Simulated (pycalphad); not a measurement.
CALPHAD calculation (pycalphad, COST 507 light-alloy database (1999)), 1 atm. The data set is of 1999 and partly superseded. Amounts are mole fractions of atoms.

### Question
Give the equilibrium state of Zn-1.973Al (wt.%) at 297 °C.

### Answer
hcp (Zn), fraction 0.924, with 0.77 Al wt.%; fcc, fraction 0.076, with 20.5 Al wt.%.

### Question
Give the equilibrium state of Zn-1.973Al (wt.%) at 397 °C.

### Answer
liquid, fraction 0.605, with 2.8 Al wt.%; hcp (Zn), fraction 0.395, with 0.78 Al wt.%.
